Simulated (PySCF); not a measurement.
WOCl2, SMILES [O]=[W]([Cl])[Cl] (connectivity only; charge and spin as stated), neutral, multiplicity 3.

Geometry optimised at B3LYP-D3(BJ)/def2-SVP. The spin state was assumed, not searched. The def2 effective core potentials stand for the cores of W; spin–orbit coupling is left out.

Two levels are set side by side: PBE/def2-TZVPD (PySCF) and PBE0/def2-TZVPD (PySCF). Same geometry, gas phase. Differences are taken from unrounded values.

```json
[
 {"quantity": "α-spin orbital gap (eV)", "PBE": "1.58"},
 {"quantity": "β-spin orbital gap (eV)", "PBE": "3.93"},
 {"quantity": "dipole moment (D)", "PBE": "0.51"},
 {"quantity": "mean polarisability (bohr³)", "PBE": "75.6"}
]
```

Task: These are the PBE values. What does PBE0 give? (The exact figures need the calculation; the answer reports its results.)

Result: 
```csv
quantity,PBE0,PBE minus PBE0
α-spin orbital gap (eV),3.97,-2.40
β-spin orbital gap (eV),6.34,-2.41
dipole moment (D),0.58,-0.07
mean polarisability (bohr³),71.6,4.0
```

PBE's more diffuse valence density responds more strongly to a field. Differences between two approximate levels are no errors against the true value.

Rough cost on one machine, each run with all the roots and properties that it gave: PBE0 against PBE within a factor of 2.
